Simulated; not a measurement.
Checking a run of the unnamed code on a (100) slab of Nb3Sn (cut from a parent of space group no. 223; 8 atoms in the cell). The aim is a self-consistent single point with DFT, PBEsol, plane waves, default PAW files made with PBE.

This input was run:

Input for the unnamed code:
```yaml
# Nb3Sn
crystal:
  lattice:
    - [5.324560, 0.000000, 0.000000]
    - [0.000000, 5.324560, 0.000000]
    - [0.000000, 0.000000, 13.993400]
  atoms:
    - { symbol: Nb, position_ang: [0.013104, 2.623704, 5.094857] }
    - { symbol: Nb, position_ang: [-0.010207, 2.724482, 7.637444] }
    - { symbol: Nb, position_ang: [4.024537, 0.044966, 6.327955] }
    - { symbol: Nb, position_ang: [1.344089, -0.003110, 6.393207] }
    - { symbol: Nb, position_ang: [2.694760, 4.001524, 8.944455] }
    - { symbol: Nb, position_ang: [2.616862, 1.305880, 8.924081] }
    - { symbol: Sn, position_ang: [-0.056707, 0.025515, 8.996413] }
    - { symbol: Sn, position_ang: [2.684957, 2.588444, 6.317698] }
basis:
  ecutwfc: 15.4 Ry
kpoints:
  mp_grid:
    grid: [4, 4, 1]
hamiltonian:
  xc: pbesol
  pseudopotentials:
    kind: paw
scf:
  occupations:
    method: fermi_dirac
    width: 0.01 Ry
output:
  forces: true
  eigenvalues: true
  stress: true
```

The program printed (abridged):

```
WARN basis.ecutwfc = 209.5276740941076 eV is below the records' recommended cutoff, and the density's cutoff is lower with it unless basis.ecutrho_ratio is …
   [... lines left out ...]
Crystal: 8 atoms, lattice volume = 396.726 Å³
Basis set: ecut = 209.5276740941076 eV, 2745 PW (Γ), exchange–correlation on 54×54×144 points (8 copies of the dense FFT grid, shifted against one another)
Bands: 66, of which v1, the nominal top of the filled ones, is band 53 counted from 1 (52 counted from 0)
Symmetry: 1 space group operations
Space group: P1 (ITA 1), of the structure as read, at distance tolerance 7.3e-5 Å
k-points: 10 of 16 (time reversal used)
PAW frozen core: Nb, regenerated for the run's functional, and the local potential with it
PAW frozen core: Sn, regenerated for the run's functional, and the local potential with it
Initial density: superposition of atomic densities (neutral atoms: chi_scale 0, normalization atom), corrected by the library's trained network
Initial wavefunctions: pseudopotential atomic-orbital guess
Eigensolver: davidson
Functional: x = pbesol(κ = 0.804, μ = 0.12345679012345678), c = pbesol(β = 0.046)
SCF iter   1: F=—  HF=-38849.310184 eV  |F-HF|=—  |Δ(HF+E_count)|=         —  Δρ=2.82e-2  dr2=2.43e0  ethr=1.77e-3  ⟨swp⟩=8.5  Hψ=2996  notcnv=0
all-band conjugate gradients solve this SCF's bands
preconditioner: auto → LDOS
SCF iter   2: F=—  HF=-38848.773469 eV  |F-HF|=—  |Δ(HF+E_count)|=   5.37e-1  Δρ=1.31e-2  dr2=6.83e-1  ethr=1.77e-3  ⟨swp⟩=3.0  Hψ=1454  notcnv=0
   [... lines left out ...]
SCF iter   8: F=—  HF=-38848.481032 eV  |F-HF|=—  |Δ(HF+E_count)|=   9.54e-7  Δρ=9.75e-6  dr2=1.31e-6  ethr=1.23e-8  ⟨swp⟩=2.2  Hψ=1062  notcnv=0
SCF iter   9: F=—  HF=-38848.481033 eV  |F-HF|=—  |Δ(HF+E_count)|=   8.72e-7  Δρ=3.57e-6  dr2=1.28e-7  ethr=1.24e-9  ⟨swp⟩=2.5  Hψ=1085  notcnv=0
SCF iter  10: F=-38848.481033 eV  HF=-38848.481033 eV  |F-HF|=2.52e-9  |Δ(HF+E_count)|=   3.41e-8  Δρ=1.53e-6  dr2=2.01e-8  ethr=9.43e-11  ⟨swp⟩=8.3  Hψ=2535  notcnv=0
SCF 1 converged in 10 iterations: F = -38848.481033 eV  dr2 = 2.01e-8
Free energy (F): -38848.481033 eV
Internal energy: -38847.781285 eV  (E = F + TS)
E sigma→0 (E₀):  -38848.131159 eV
Entropy (-TS):   -0.699748 eV (-87.469 meV/atom)
Fermi energy:    4.145582 eV
--- Forces (eV/Å), atoms counted from 1 ---
  atom   1  Nb     0.03148730    -0.01917855     1.45344587
  atom   2  Nb     0.19140468    -0.24159749    -0.04606276
  atom   3  Nb     0.88176044    -0.42333126     0.59195184
  atom   4  Nb    -0.91306583    -0.26794362     0.63451831
  atom   5  Nb    -0.20339670    -0.05201732    -1.42945382
  atom   6  Nb    -0.06635934     0.14874638    -1.40428015
  atom   7  Sn     0.26242792     0.14246651     0.75778729
  atom   8  Sn    -0.18425765     0.71286097    -0.55789503
--- Stress (GPa, compression-positive) ---
       -3.177096      -0.027553       0.051433
       -0.027553      -5.983703       0.134757
        0.051433       0.134757      -2.969383
  P = ⅓ Tr σ = -4.0434 GPa (-40.434 kbar)
  The stress holds the Pulay correction. Without it, at fixed plane waves, as pw.x and ABINIT print it: P = -42.0656 GPa
```

Q: Can these results be used? Check the input.

A: The run is not sound. The fault is a basis or grid far too coarse for these potentials. The error of an incomplete plane-wave basis or grid does not cancel at such settings. To fix it, restore the cutoff that the potentials need and check convergence. The run converged in 10 iterations without an error; against the sound input the free energy rises by 2.16 eV/atom and the largest force goes from 1.368 to 1.454 eV/Å.

An input that runs soundly differs in these lines (not the only fix; some lines may just follow from the change or write a value another way):
```diff
-basis:
-  ecutwfc: 15.4 Ry
```

With that input, the run converged in 9 iterations: free energy E − TS (on the zero of these files) -38865.7562 eV; Fermi level (on the code's own zero) 4.13 eV; pressure averaged over the cell with its vacuum -4.52 GPa; largest force (vector length) 1.368 eV/Å (DFT, PBEsol, plane waves, default PAW files made with PBE).

On the sound input: the starting cell comes from a database of computed structures (which also holds hypothetical and non-ambient phases and stackings), without a prior relaxation at this level. The slab is cut from that crystal, and its faces are unrelaxed. Its atoms were displaced at random. Spin polarisation is off. The two faces of this cut differ, and no dipole correction was used. Forces in this geometry exceed 1 eV/Å.
